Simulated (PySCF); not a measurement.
C$_{2}$H$_{6}$As, doublet, at a GFN2-xTB geometry; CASSCF(3,4)/STO-3G in PySCF.

Here is a job for PySCF.
```python
from pyscf import gto, scf, mcscf
import numpy

mol = gto.M(
    atom='''
C     1.422297   -0.263667    0.852385
As    0.020967    0.119850   -0.485663
C    -1.491847   -0.133885    0.758601
H     1.302595   -1.268140    1.257220
H     2.412936   -0.189888    0.409550
H     1.365043    0.440782    1.681637
H    -1.488044   -1.143858    1.167411
H    -2.441553    0.026308    0.253322
H    -1.425595    0.565064    1.591828
''',
    basis='sto-3g',
    charge=0,
    spin=1,
    verbose=4,
)

mf = scf.ROHF(mol)
mf.kernel()
mc = mcscf.CASSCF(mf, 4, 3)
mc.fix_spin_(ss=0.75)
mc.kernel()
occ = numpy.linalg.eigvalsh(mc.fcisolver.make_rdm1(mc.ci, mc.ncas, mc.nelecas))[::-1]
ss = mc.fcisolver.spin_square(mc.ci, mc.ncas, mc.nelecas)[0]
print('natural occupations', occ.round(4), ' <S^2>', round(ss, 4))
```

Q: What does PySCF print? Leave out banner, timings and long lists.

A: 
```
PySCF version 2.14.0

[INPUT] verbose = 4
[INPUT] num. atoms = 9
[INPUT] num. electrons = 51
[INPUT] charge = 0
[INPUT] spin (= nelec alpha-beta = 2S) = 1
[INPUT] symmetry False subgroup None
[INPUT] Mole.unit = angstrom
[INPUT] Symbol           X                Y                Z      unit          X                Y                Z       unit  Magmom
[...]
nuclear repulsion = 179.76937216824
number of shells = 20
number of NR pGTOs = 102
number of NR cGTOs = 34
basis = sto-3g
ecp = {}

******** <class 'pyscf.scf.rohf.ROHF'> ********
method = ROHF
initial guess = minao
damping factor = 0
level_shift factor = 0
DIIS = <class 'pyscf.scf.diis.CDIIS'>
diis_start_cycle = 1
diis_space = 8
diis_damp = 0
SCF conv_tol = 1e-09
SCF conv_tol_grad = None
SCF max_cycles = 50
direct_scf = True
direct_scf_tol = 1e-13
num. doubly occ = 25  num. singly occ = 1
Set gradient conv threshold to 3.16228e-05
init E= -2284.52010277852
[...]
cycle= 1 E= -2287.48199552896  delta_E= -2.96  |g|= 0.416  |ddm|= 2.45
[...]
cycle= 2 E= -2287.58656495076  delta_E= -0.105  |g|= 0.102  |ddm|= 0.626
[...]
cycle= 3 E= -2287.59010592032  delta_E= -0.00354  |g|= 0.0218  |ddm|= 0.13
[...]
cycle= 4 E= -2287.59033780493  delta_E= -0.000232  |g|= 0.00357  |ddm|= 0.0275
[...]
cycle= 5 E= -2287.59034532639  delta_E= -7.52e-06  |g|= 0.00031  |ddm|= 0.00635
[...]
cycle= 6 E= -2287.59034539681  delta_E= -7.04e-08  |g|= 6.15e-05  |ddm|= 0.000609
[...]
cycle= 7 E= -2287.59034539976  delta_E= -2.95e-09  |g|= 4.84e-06  |ddm|= 0.000148
[...]
cycle= 8 E= -2287.59034539977  delta_E= -1.36e-11  |g|= 5.27e-07  |ddm|= 1.06e-05
[...]
Extra cycle  E= -2287.59034539978  delta_E= -1.82e-12  |g|= 1.65e-07  |ddm|= 7.34e-07
converged SCF energy = -2287.59034539978

******** <class 'pyscf.mcscf.mc1step.CASSCF'> ********
CAS (2e+1e, 4o), ncore = 24, nvir = 6
max_cycle_macro = 50
max_cycle_micro = 4
conv_tol = 1e-07
conv_tol_grad = None
orbital rotation max_stepsize = 0.02
orbital rotation threshold for CI restart = 0.01
augmented hessian ah_max_cycle = 30
augmented hessian ah_conv_tol = 1e-12
augmented hessian ah_linear dependence = 1e-14
augmented hessian ah_level shift = 1e-08
augmented hessian ah_start_tol = 2.5
augmented hessian ah_start_cycle = 3
augmented hessian ah_grad_trust_region = 3
kf_trust_region = 3
kf_interval = 4
ci_response_space = 4
ci_grad_trust_region = 3
with_dep4 0
natorb = False
canonicalization = True
sorting_mo_energy = False
ao2mo_level = 2
internal_rotation = False
******** <class 'pyscf.fci.addons.SpinPenaltyFCISolver'> ********
max. cycles = 50
conv_tol = 1e-08
davidson only = True
linear dependence = 1e-12
level shift = 0.001
max iter space = 12
nroots = 1
pspace_size = 400
spin = None
CASCI E = -2287.59646586822  S^2 = 0.7500000
Set conv_tol_grad to 0.000316228
macro iter   1 ( 21 JK    4 micro), CASSCF E = -2287.59869631988  dE = -2.23045166e-03  S^2 = 0.7500000
               |grad[o]|=0.00775  |grad[c]|=0.0231  |ddm|=0.00502  |maxRot[o]|=0.173
macro iter   2 ( 21 JK    4 micro), CASSCF E = -2287.60167045316  dE = -2.97413329e-03  S^2 = 0.7500000
               |grad[o]|=0.00921  |grad[c]|=0.0237  |ddm|=0.0361  |maxRot[o]|=0.156
macro iter   3 ( 21 JK    4 micro), CASSCF E = -2287.60440132904  dE = -2.73087588e-03  S^2 = 0.7500000
               |grad[o]|=0.0101  |grad[c]|=0.0159  |ddm|=0.0135  |maxRot[o]|=0.162
macro iter   4 ( 21 JK    4 micro), CASSCF E = -2287.60622602383  dE = -1.82469479e-03  S^2 = 0.7500000
               |grad[o]|=0.0082  |grad[c]|=0.00986  |ddm|=0.0103  |maxRot[o]|=0.232
macro iter   5 ( 20 JK    4 micro), CASSCF E = -2287.60698839071  dE = -7.62366876e-04  S^2 = 0.7500000
               |grad[o]|=0.00469  |grad[c]|=0.00643  |ddm|=0.00566  |maxRot[o]|=0.279
macro iter   6 ( 17 JK    4 micro), CASSCF E = -2287.60709119285  dE = -1.02802144e-04  S^2 = 0.7500000
               |grad[o]|=0.00196  |grad[c]|=0.00138  |ddm|=0.00217  |maxRot[o]|=0.0564
macro iter   7 (  7 JK    2 micro), CASSCF E = -2287.60709521876  dE = -4.02590695e-06  S^2 = 0.7500000
               |grad[o]|=0.000356  |grad[c]|=7.43e-05  |ddm|=0.000396  |maxRot[o]|=0.00861
macro iter   8 (  3 JK    1 micro), CASSCF E = -2287.60709526861  dE = -4.98575901e-08  S^2 = 0.7500000
               |grad[o]|=4.09e-05  |grad[c]|=6.6e-05  |ddm|=5.11e-05  |maxRot[o]|=0.000968
1-step CASSCF converged in   8 macro (131 JK  27 micro) steps
CASSCF canonicalization
Density matrix diagonal elements [1.96871302 1.         0.0158045  0.01548249]
CASSCF energy = -2287.60709526861
CASCI E = -2287.60709526861  E(CI) = -2.21720924886586  S^2 = 0.7500000
natural occupations [1.9687e+00 1.0000e+00 3.0800e-02 4.0000e-04]  <S^2> 0.75
```
